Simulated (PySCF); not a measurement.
Gas-phase reaction: SnHF3 + HF → SnH2F2 + F2

Computed with PySCF and rigid-rotor harmonic-oscillator thermochemistry at 1 bar. † marks an energy on the PBE0/def2-TZVP geometry and frequencies; other levels use their own. MP2 freezes the core. All species are closed-shell singlets. Sn: scalar-relativistic def2 core potential, no spin-orbit coupling. SnHF3, SnH2F2: computed as isolated molecules; such fragments, hydroxides, amides, oligomers or adducts are transient or little studied in the gas. MP2 isn't extrapolated to the basis-set limit; its ΔH°(298 K) is 582.4 kJ in def2-SVP and 609.5 kJ in def2-TZVPP. The harmonic model lacks anharmonicity and excited electronic states, which grow with temperature; levels with a mode under 35 cm⁻¹ are left out.

```json
[
 {"level": "M06-2X/def2-TZVP†", "ΔE electronic, kJ": "605", "ΔH°(298 K), kJ": "597", "ΔS°(298 K), J/K": "8", "ΔG°(800 K), kJ": "592"},
 {"level": "MP2/def2-SVP†", "ΔE electronic, kJ": "590", "ΔH°(298 K), kJ": "582", "ΔS°(298 K), J/K": "8", "ΔG°(800 K), kJ": "578"},
 {"level": "PBE0/def2-TZVP", "ΔE electronic, kJ": "571", "ΔH°(298 K), kJ": "563", "ΔS°(298 K), J/K": "8", "ΔG°(800 K), kJ": "558"},
 {"level": "LDA/def2-TZVP†", "ΔE electronic, kJ": "561", "ΔH°(298 K), kJ": "553", "ΔS°(298 K), J/K": "8", "ΔG°(800 K), kJ": "549"},
 {"level": "ωB97M-V/def2-TZVP†", "ΔE electronic, kJ": "574", "ΔH°(298 K), kJ": "566", "ΔS°(298 K), J/K": "8", "ΔG°(800 K), kJ": "561"},
 {"level": "ωB97X-V/def2-TZVP†", "ΔE electronic, kJ": "571", "ΔH°(298 K), kJ": "563", "ΔS°(298 K), J/K": "8", "ΔG°(800 K), kJ": "558"}
]
```
ΔH° is lowest at LDA/def2-TZVP† and highest at M06-2X/def2-TZVP†. No reference value is set beside these.
